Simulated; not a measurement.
# Molecules adsorbed on wurtzite AlN(10-10)

Surface: wurtzite AlN(10-10), 3x2 cell, 3 double layers, lowest double layer fixed; cell 9.3 x 10.0 Å; about 6 Å thick over the host's atoms, 24 atoms held. Calculation: PBE-D3(BJ) (plane waves to 420 eV, PAW). Energies are static, against the free molecule and the relaxed surface, one molecule a surface cell, each from one prepared geometry; negative means bound. Cells are small and meshes coarse, so shifts of a tenth of an eV are possible. Spin was allowed only where an open shell was expected (on metallic slabs mostly not); no spin-orbit coupling or Hubbard U.

```
molecule  D3 part (eV)  adsorption energy (eV)
--------  ------------  ----------------------
B2H6             -0.37                   -0.69
BH3              -0.32                   -2.78
NH3              -0.26                   -1.85
TMG              -0.86                   -1.75
SiH3CH3          -0.51                   -0.84
Ge2H6            -0.68                   -0.97
DMZ              -0.79                       ?
```

Problem. Fit the adsorption energy against its dispersion part for the complete rows, predict the missing entry, and say how much of the binding the dispersion term explains on this surface.

Solution. Means: D3 part -0.500, adsorption energy -1.480 eV; sum of products of deviations -0.2211, sum of squared deviations of the D3 part 0.2690; slope -0.82, intercept -1.89 eV, scatter 0.71 eV (root mean square). Prediction: -0.82 x (-0.79) + (-1.89) = -1.24 eV; computed: -1.33 eV, a miss of 0.09 eV. The scatter is nearly the spread of the energies (0.73 eV), so the dispersion part explains little of the differences here.

Here TMG is trimethylgallium; DMZ is dimethylzinc; BH3 is the monomer.
